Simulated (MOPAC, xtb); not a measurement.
Torsional profile of C15H12S, SMILES c1sc(-c2cccc3c2cccc3)c(c1)C. Scanned: dihedral S5–C6–C7–C8; all other coordinates were relaxed at GFN2-xTB. Points at φ and −φ are mirror images. Heavy atoms are numbered in the order of the SMILES Cc1ccsc1-c1cccc2ccccc12, hydrogens after them in the order of the atoms that carry them; the mirror image has the same energies with the sign of each dihedral reversed.

Computed with: PM3, restricted, heats of formation // GFN2-xTB (MOPAC); GFN1-xTB // GFN2-xTB (xtb).

Energies relative to the lowest point of each profile, in kJ/mol:

| φ / ° | PM3 |
|---|---|
| -150 | 17.2 |
| -135 | 7.3 |
| -75 | 0.0 |
| -30 | 16.7 |
| 15 | 32.9 |
| 30 | 16.7 |
| 45 | 6.7 |
| 75 | 0.0 |
| 90 | 0.1 |
| 120 | 3.4 |
| 165 | 31.7 |
| 180 | 42.0 |

What does GFN1-xTB give at the same points?

-150: 7.5; -135: 0.8; -75: 2.5; -30: 6.5; 15: 18.1; 30: 6.5; 45: 1.1; 75: 2.5; 90: 3.7; 120: 0.0; 165: 20.3; 180: 31.1 (kJ/mol).
